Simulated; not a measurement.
Level of theory: PBE-D3(BJ)/def2-SVP. No frequencies were computed at this level.

Input for the program:
```yaml
crystal:
  periodic: [false, false, false]
  atoms:
    - { symbol: Sc, position_ang: [-0.026857, -0.58311, 0.214526] }
    - { symbol: N, position_ang: [-0.957428, -1.451585, -1.294886] }
    - { symbol: C, position_ang: [-0.482513, -1.499003, -2.680257] }
    - { symbol: C, position_ang: [-2.242064, -2.152564, -1.224535] }
    - { symbol: H, position_ang: [-0.364171, -2.542545, -3.012532] }
    - { symbol: H, position_ang: [-1.208559, -1.017756, -3.354621] }
    - { symbol: H, position_ang: [0.482769, -0.987147, -2.780422] }
    - { symbol: H, position_ang: [-2.978684, -1.677835, -1.891982] }
    - { symbol: H, position_ang: [-2.129241, -3.199421, -1.548231] }
    - { symbol: H, position_ang: [-2.637489, -2.142157, -0.201182] }
    - { symbol: Br, position_ang: [2.192422, 0.482427, -0.029057] }
    - { symbol: Br, position_ang: [-0.989351, -0.474038, 2.490829] }
basis:
  gaussian: { orbitals: def2-svp }
hamiltonian:
  xc: pbe
  dispersion: d3bj
relax:
  max_steps: 150
```

Output:

```
Functional definition: PBE
1908 factors; their error is unknown
mean field evaluation 1: about -164393.7513 eV, gradient 6.9e1 eV
mean field evaluation 2: about -164102.0695 eV, gradient 2.7e2 eV
mean field evaluation 4: about -164382.6430 eV, gradient 1.0e2 eV
mean field evaluation 8: about -164405.7946 eV, gradient 1.2e0 eV
mean field evaluation 16: about -164405.6459 eV, gradient 2.3e-3 eV
mean field -164405.64586074 eV, -6041.7960472331 hartree, gradient 4.2e-5 eV, S^2 0.000000; 0 other end points of the search recorded, 0 dependent functions left out
reference -164405.64595057 eV, -6041.7960505343 hartree; 58, 58 occupied and 109, 109 virtual orbitals, 1908 factors
relax step   1: F+E_penalty+E_count = -164405.96973229 eV  Δ(F+E_penalty+E_count) = +0.000e0 eV  max|allowed force component| = 8.469e-1 eV/Å  Δτ_max = 0.0000 Å  (33 SCF iters, accepted)
these checks for a lower state are left out or cut short: starts, cluster_reference, orbital_swaps, neighbouring_geometries, increment
1908 factors; their error is unknown
mean field -164405.73665542 eV, -6041.7993838758 hartree, gradient 1.5e-5 eV, S^2 0.000000; 0 other end points of the search recorded, 0 dependent functions left out
reference -164405.73674414 eV, -6041.7993871365 hartree; 58, 58 occupied and 109, 109 virtual orbitals, 1908 factors
relax step   2: F+E_penalty+E_count = -164406.06631474 eV  Δ(F+E_penalty+E_count) = -9.658e-2 eV  max|allowed force component| = 3.946e-1 eV/Å  Δτ_max = 0.1949 Å  (33 SCF iters, accepted)
these checks for a lower state are left out or cut short: starts, cluster_reference, orbital_swaps, neighbouring_geometries, increment
1908 factors; their error is unknown
mean field evaluation 32: about -164405.7489 eV, gradient 4.8e-4 eV
mean field -164405.74889267 eV, -6041.7998335866 hartree, gradient 1.7e-5 eV, S^2 0.000000; 0 other end points of the search recorded, 0 dependent functions left out
reference -164405.74898081 eV, -6041.7998368257 hartree; 58, 58 occupied and 109, 109 virtual orbitals, 1908 factors
relax step   3: F+E_penalty+E_count = -164406.08168191 eV  Δ(F+E_penalty+E_count) = -1.537e-2 eV  max|allowed force component| = 8.776e-2 eV/Å  Δτ_max = 0.1163 Å  (32 SCF iters, accepted)
these checks for a lower state are left out or cut short: starts, cluster_reference, orbital_swaps, neighbouring_geometries, increment
1908 factors; their error is unknown
mean field -164405.74932319 eV, -6041.7998494078 hartree, gradient 1.6e-5 eV, S^2 0.000000; 0 other end points of the search recorded, 0 dependent functions left out
reference -164405.74941138 eV, -6041.7998526487 hartree; 58, 58 occupied and 109, 109 virtual orbitals, 1908 factors
relax step   4: F+E_penalty+E_count = -164406.08218966 eV  Δ(F+E_penalty+E_count) = -5.077e-4 eV  max|allowed force component| = 1.508e-2 eV/Å  Δτ_max = 0.0124 Å  (35 SCF iters, accepted)
these checks for a lower state are left out or cut short: starts, cluster_reference, orbital_swaps, neighbouring_geometries, increment
1908 factors; their error is unknown
mean field -164405.74957731 eV, -6041.7998587467 hartree, gradient 1.6e-5 eV, S^2 0.000000; 0 other end points of the search recorded, 0 dependent functions left out
reference -164405.74966553 eV, -6041.7998619885 hartree; 58, 58 occupied and 109, 109 virtual orbitals, 1908 factors
relax step   5: F+E_penalty+E_count = -164406.08228777 eV  Δ(F+E_penalty+E_count) = -9.811e-5 eV  max|allowed force component| = 5.480e-3 eV/Å  Δτ_max = 0.0101 Å  (34 SCF iters, accepted)
these checks for a lower state are left out or cut short: starts, cluster_reference, orbital_swaps, neighbouring_geometries, increment
1908 factors; their error is unknown
mean field -164405.74973563 eV, -6041.7998645646 hartree, gradient 1.6e-5 eV, S^2 0.000000; 0 other end points of the search recorded, 0 dependent functions left out
reference -164405.74982385 eV, -6041.7998678069 hartree; 58, 58 occupied and 109, 109 virtual orbitals, 1908 factors
relax step   6: F+E_penalty+E_count = -164406.08238216 eV  Δ(F+E_penalty+E_count) = -9.439e-5 eV  max|allowed force component| = 1.287e-2 eV/Å  Δτ_max = 0.0197 Å  (34 SCF iters, accepted)
these checks for a lower state are left out or cut short: starts, cluster_reference, orbital_swaps, neighbouring_geometries, increment
1908 factors; their error is unknown
mean field -164405.74974924 eV, -6041.7998650648 hartree, gradient 1.6e-5 eV, S^2 0.000000; 0 other end points of the search recorded, 0 dependent functions left out
reference -164405.74983746 eV, -6041.7998683068 hartree; 58, 58 occupied and 109, 109 virtual orbitals, 1908 factors
relax step   7: F+E_penalty+E_count = -164406.08242037 eV  Δ(F+E_penalty+E_count) = -3.822e-5 eV  max|allowed force component| = 8.441e-3 eV/Å  Δτ_max = 0.0147 Å  (35 SCF iters, accepted)
1908 factors; their error is unknown
mean field evaluation 64: about -164405.9028 eV, gradient 2.9e-1 eV
mean field -164405.74974924 eV, -6041.7998650648 hartree, gradient 2.4e-5 eV, S^2 0.000000; 1 other end points of the search recorded, 0 dependent functions left out
reference -164405.74983746 eV, -6041.7998683068 hartree; 58, 58 occupied and 109, 109 virtual orbitals, 1908 factors
Total energy: -164406.08250859 eV, -6041.8120937455 hartree
Atom 0 at    -0.042898    -0.598193     0.187033 Å, force    -0.001709    -0.001425    -0.002064 eV/Å
Atom 1 at    -0.959691    -1.450509    -1.299585 Å, force     0.003996     0.003611     0.006180 eV/Å
Atom 2 at    -0.423074    -1.479486    -2.648521 Å, force     0.003091    -0.000485    -0.008441 eV/Å
Atom 3 at    -2.242941    -2.115842    -1.161609 Å, force    -0.007803    -0.003920     0.000488 eV/Å
Atom 4 at    -0.268401    -2.524640    -3.009659 Å, force    -0.001140    -0.000436     0.002400 eV/Å
Atom 5 at    -1.107794    -0.981641    -3.376535 Å, force    -0.000843     0.000164     0.001895 eV/Å
Atom 6 at     0.555696    -0.957688    -2.692749 Å, force     0.000492     0.000771     0.001201 eV/Å
Atom 7 at    -3.021738    -1.651239    -1.812997 Å, force     0.002106     0.001427    -0.000646 eV/Å
Atom 8 at    -2.182186    -3.193996    -1.445484 Å, force     0.001889     0.000781    -0.000200 eV/Å
Atom 9 at    -2.602364    -2.061452    -0.112768 Å, force     0.000885     0.000449     0.001109 eV/Å
Atom 10 at     2.133958     0.458573    -0.320183 Å, force    -0.001514    -0.000570    -0.000262 eV/Å
Atom 11 at    -1.179732    -0.688621     2.380707 Å, force     0.000549    -0.000368    -0.001659 eV/Å
Dipole moment:    -0.332696    -0.309095    -0.539491 e Å
```

Cost: about 70 core-seconds (a rough figure).
